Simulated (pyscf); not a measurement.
Single points on ωB97X-D3(BJ)/def2-SVP structures (PySCF, gas phase).

### Question
How much does it cost (ΔH, 298 K, ωB97M-D3(BJ)/def2-TZVP) to split `[CH3][N]([CH3])[Mg][NH2]` at its Mg–N bond into H₃C–N•–CH₃ + [H₂N–Mg]•?

### Answer
Mg–N to H₃C–N•–CH₃ + [H₂N–Mg]•: 68.6 kcal/mol. The 7 functionals that were run give +60.2 (r²SCAN) to +68.6 kcal/mol (ωB97M-D3(BJ)/def2-TZVP). The radicals are drawn with the spin at the cut bond; how far it spreads was not checked. H₃C–N•–CH₃ lies 10.2 kcal/mol over its isomer H₃C–CH•–NH₂ (electronic energy, ωB97M-D3(BJ)/def2-TZVP). Other isomers of [H₂N–Mg]• were not searched in full and may lie lower.
